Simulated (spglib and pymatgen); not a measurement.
**VTeO₄ in P2₁/c**

```cif
data_O16Te4V4
_chemical_formula_sum 'V4 Te4 O16'
_space_group_name_H-M_alt 'P21/c'
_space_group_IT_number 14
_space_group_name_Hall '-P 2ybc'
_cell_length_a 4.59965
_cell_length_b 13.68443
_cell_length_c 5.48636
_cell_angle_alpha 90.000
_cell_angle_beta 90.950
_cell_angle_gamma 90.000
loop_
_atom_site_label
_atom_site_type_symbol
_atom_site_symmetry_multiplicity
_atom_site_Wyckoff_symbol
_atom_site_fract_x
_atom_site_fract_y
_atom_site_fract_z
_atom_site_occupancy
V1 V 4 e 0.32091 0.33929 0.33376 1
Te1 Te 4 e 0.03832 0.61003 0.14315 1
O1 O 4 e 0.16806 0.45203 0.13267 1
O2 O 4 e 0.24606 0.08218 0.12542 1
O3 O 4 e 0.68078 0.33418 0.31891 1
O4 O 4 e 0.18672 0.27684 0.01695 1
```

Question: Decompose the zone-centre vibrations into irreducible representations and say which are IR or Raman active.

Answer: Point group 2/m, 24 atoms in the primitive cell, 72 modes. Γ = 18Ag + 18Bg + 18Au + 18Bu. Acoustic: Au + 2Bu. IR active: 17Au + 16Bu. Raman active: 18Ag + 18Bg. Silent: none. (Labels as in phonopy's character tables, standard setting.)

The structure is the DFT-relaxed one (GGA, GGA+U or r2SCAN) of Materials Project entry mp-559505. Analysis: spglib and pymatgen, 0.01 Å.
